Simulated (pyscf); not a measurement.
Structures and frequencies: ωB97X-D3(BJ)/def2-SVP in PySCF.

Problem. Estimate by transition-state theory the rate constant of H₃C–CH₂–CH₃ (SMILES CCC) + Cl–In(Cl)–Cl (SMILES [Cl][In]([Cl])[Cl]) -> H₃C–CH(CH₃)–In(Cl)–Cl (SMILES C[CH](C)[In]([Cl])[Cl]) + HCl (SMILES Cl) (singlet surface; C–H, Cl–In broken, C–In, Cl–H formed) at 600 K, with ωB97M-D3(BJ)/def2-TZVP energies (ideal gas, 1 atm, RRHO with modes under 100 cm⁻¹ raised to 100, one conformer, R ln 2 for chiral ones without a mode under 150 cm⁻¹; no tunnelling).

Solution. The electronic barrier is 43.3 kcal/mol and the thermal terms add +19.2, so ΔG‡ = 62.4 kcal/mol. With k_BT/h = 1.25e+13 s⁻¹ and RT = 1.192 kcal/mol, and a volume of 8.18e-20 cm³ per molecule at 1 atm, k = 1.8e-29 cm³ molecule⁻¹ s⁻¹. Wigner's tunnelling factor for 1222i cm⁻¹ would be 1.36. A shift of 1 kcal/mol in the barrier changes k by a factor 2.3. On the reactant side the descent ends in a complex, 8.0 kcal/mol under the separated species and 48.8 kcal/mol under the saddle at ωB97X-D3(BJ)/def2-TZVP. On the product side the descent ends in an adduct with a Cl–In contact (not fully relaxed), 9.3 kcal/mol under the separated species and 20.2 kcal/mol under the saddle at ωB97X-D3(BJ)/def2-TZVP. What is counted as broken (Cl–In) persists as a longer contact in the product adduct; parting that adduct is a step of its own. At the saddle there is also a short H–In contact that neither side keeps. At ωB97X-D3(BJ)/def2-TZVP the barrier from the zero used here is 40.8 kcal/mol. One saddle was located; it need not be the lowest between these sides. Elements past Kr carry the def2 core potentials, without spin-orbit coupling.
